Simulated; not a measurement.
Input and output of a self-consistent single point for KZnF3 (P4mm, 5 atoms in the cell) (unnamed code).

Computed with PBE, harder PAW files (source: dft) (plane waves; the unnamed code).

The change in words: lattice scaled by 0.98; basis.ecutwfc: 420 eV → 890 eV; hamiltonian.pseudopotentials: {kind: paw} (the program's default PAW files) → {kind: paw, source: dft}. Reference geometry:
```xyz
5
Lattice="4.0621 0.0000 0.0000 0.0000 4.0621 0.0000 0.0000 0.0000 4.0621" Properties=species:S:1:pos:R:3 pbc="T T T"
K      0.0000     0.0000     0.0500
Zn     2.0311     2.0311     2.0311
F      2.0311     0.0000     2.0311
F      0.0000     2.0311     2.0311
F      2.0311     2.0311     0.0000
```

Reference input (self-consistent single point, DFT, PBE, plane waves, default PAW files): basis.ecutwfc = 420 eV; kpoints.mp_grid.grid = 6 6 6; hamiltonian.xc = pbe; hamiltonian.pseudopotentials = {kind: paw} (the program's default PAW files); scf.occupations.method = fermi_dirac; scf.occupations.width = 0.01 eV. This run's input differs from it in these lines:

Input for the unnamed code:
```diff
@@ -3,5 +3,5 @@
   lattice:
-    - [4.06215000, 0.00000000, 0.00000000]
-    - [0.00000000, 4.06215000, 0.00000000]
-    - [0.00000000, 0.00000000, 4.06215000]
+    - [3.98090700, 0.00000000, 0.00000000]
+    - [0.00000000, 3.98090700, 0.00000000]
+    - [0.00000000, 0.00000000, 3.98090700]
   atoms:
@@ -13,3 +13,3 @@
 basis:
-  ecutwfc: 420.0
+  ecutwfc: 890.0
 kpoints:
@@ -21,2 +21,3 @@
     kind: paw
+    source: dft
 scf:
```

The program printed (abridged):

```
SCF iter   1: F=—  HF=-11460.496103 eV  |F-HF|=—  |Δ(HF+E_count)|=         —  Δρ=2.64e-1  dr2=2.94e1  ethr=3.10e-3  ⟨swp⟩=7.3  Hψ=5567  notcnv=0
all-band conjugate gradients solve this SCF's bands
preconditioner: auto → Resta (q_TF=auto, 2.625 Å⁻¹)
SCF iter   2: F=—  HF=-11451.131908 eV  |F-HF|=—  |Δ(HF+E_count)|=    9.36e0  Δρ=6.78e-2  dr2=1.41e0  ethr=3.10e-3  ⟨swp⟩=4.0  Hψ=3496  notcnv=0  defer=40
   [... lines left out ...]
SCF iter   6: F=—  HF=-11450.027054 eV  |F-HF|=—  |Δ(HF+E_count)|=   3.73e-3  Δρ=1.45e-3  dr2=9.17e-4  ethr=2.08e-5  ⟨swp⟩=3.2  Hψ=2462  notcnv=0  defer=40
SCF iter   7: F=—  HF=-11450.027149 eV  |F-HF|=—  |Δ(HF+E_count)|=   9.50e-5  Δρ=3.27e-4  dr2=4.23e-5  ethr=1.83e-6  ⟨swp⟩=2.0  Hψ=2002  notcnv=0  defer=40
SCF iter   8: F=—  HF=-11450.027184 eV  |F-HF|=—  |Δ(HF+E_count)|=   3.48e-5  Δρ=3.39e-5  dr2=3.54e-7  ethr=8.46e-8  ⟨swp⟩=2.0  Hψ=2021  notcnv=0  defer=40
SCF iter   9: F=-11450.027185 eV  HF=-11450.027185 eV  |F-HF|=3.92e-8  |Δ(HF+E_count)|=   7.80e-7  Δρ=1.59e-5  dr2=7.83e-8  ethr=2.00e-10  ⟨swp⟩=11.3  Hψ=6026  notcnv=0
SCF 1 converged in 9 iterations: F = -11450.027185 eV  dr2 = 7.83e-8
Free energy (F): -11450.027185 eV
Internal energy: -11450.027185 eV  (E = F + TS)
E sigma→0 (E₀):  -11450.027185 eV
Fermi energy:    7.686936 eV
--- Forces (eV/Å), atoms counted from 1 ---
  atom   1  K     -0.00000000     0.00000000    -0.11884172
  atom   2  Zn     0.00000000     0.00000000     0.05574172
  atom   3  F      0.00000000     0.00000000     0.02679360
  atom   4  F      0.00000000     0.00000000     0.02679360
  atom   5  F     -0.00000000     0.00000000     0.00951669
--- Stress (GPa, compression-positive) ---
        9.712620       0.000000      -0.000000
        0.000000       9.712620       0.000000
       -0.000000       0.000000       9.705396
  P = ⅓ Tr σ = 9.7102 GPa (97.102 kbar)
  The stress holds the Pulay correction. Without it, at fixed plane waves, as pw.x and ABINIT print it: P = 9.2137 GPa
```

The run converged in 9 iterations. Against the reference run the pressure goes from 3.78 to 9.71 GPa, the largest force goes from 0.092 to 0.119 eV/Å and the gap on the mesh goes from 3.839 to 4.027 eV.

The starting cell has typed, rounded lattice constants, without a prior relaxation at this level. Its lattice was rescaled by up to half a per cent. One atom was moved a little off its site on purpose. For this run, on top of that: lattice scaled by 0.98. The unnamed code's pressure includes its estimate of the finite-basis (Pulay) stress. The cutoff lies below the one recommended for these files.
